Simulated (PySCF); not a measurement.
Isomers of H5BSi2. Gas-phase values, no solvent. One relaxed conformer stands for each flexible species; it need not be the lowest. Strings in code marks are SMILES.

Level of theory: PySCF with PBE0-D3(BJ)/def2-TZVP. 

| species | LUMO (eV) | HOMO (eV) |
|---|---|---|
| `[H]/B=[SiH]\[SiH3]` | -2.77 | -6.03 |
| `B[SiH]=[SiH2]` | -2.90 | -6.33 |
| `B1[SiH2][SiH2]1` | -1.67 | ? |

Task: Fill in the missing entries.

Result: 
- `B1[SiH2][SiH2]1`, HOMO (eV): -6.70
